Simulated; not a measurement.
Species: C2H3NO2, SMILES `O=CNC=O` (O–C–N–C torsion 0°, C–N–C–O torsion 0°) (charge 0, multiplicity 1).

Q: Give a relaxed geometry from PBE0-D4/def2-TZVP run with an electronic-structure code.

A: This is not unique; one that fits is the end point of this relaxation, one of several conformers (outside a Z-matrix the atoms follow the SMILES, hydrogens last).
Z-matrix (Å, degrees):
```
N
H 1 1.0085
C 1 1.3880 2 115.88
O 3 1.1931 1 126.28 2 -179.99
C 1 1.3880 2 115.88 3 180.00
O 5 1.1931 1 126.28 2 -179.99
H 5 1.1076 6 123.26 1 -179.99
H 3 1.1076 4 123.26 1 180.00
```
